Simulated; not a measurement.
# The potential step between two gates: 2H-TaOS under 2H-WSSe, AB

Two oppositely charged gates put a neutral stack in a displacement field D. The voltage between them is D/ε₀ times an electrical distance, shorter than the real one because the stack screens.

**Method.** Plane waves with PAW datasets (the program's set soft_2), PBE-D3(BJ); isolated slab, charged sheets 6 Å from the outer atoms behind model barriers, atoms held. Voltages count from the uncharged case.

```
  run  D/ε₀ (V/nm)  step in an electron's potential, upper less lower gate (eV)
run 1       −1.810                                                       −1.840
run 2        0.000                                                        0.000
run 3        0.905                                                        0.919
run 4        1.810                                                        1.837
run 5        2.714                                                        2.755
run 6        3.619                                                            ?
```

**Question.** What value belongs in the row marked “?”, and how far can the other rows tell?

A least-squares line through the 5 rows shown has slope 1.0156 and intercept −0.0009; no row lies more than 0.001 eV off it. The size of the slope, 1.016 nm, is the electrical distance; the sheets are 2.084 nm apart, and screening reaches beyond the outer atoms. At 3.619 it gives 1.0156 × 3.619 + (−0.0009) = 3.675 eV, beyond the rows fitted. Rounding and scatter of the rows alone allow about ±0.001 eV there.

The run itself gives 3.671 eV: a miss of −0.004 eV, or 0.1 % of the value. Screening stays linear to within 1 % over this range.

Caveats: The gates are model sheets, not atoms. Spin-orbit coupling is left out, which changes the bands of elements this heavy.

Measured cost of this study's runs, whether or not they are used above (PBE-D3(BJ), spin-polarised, TaWSeS2O, 6 atoms, cutoff 420 eV), all on 8 threads of Arm Neoverse V2, shared host:

| run | k-mesh | runs | wall time |
| --- | --- | --- | --- |
| cell relaxation | 12×12×1 | 1 | 1.7 min |
| SCF, bands and DOS | 30×30×1 | 3 | 86 to 97 s each |
| SCF and bands | 30×30×1 | 3 | 86 to 90 s each |

[Logs are printed without paths, hosts, clocks, repeated set-up lines and the standing remarks that a program may print on its own settings, such as how far it seeks lower states.]
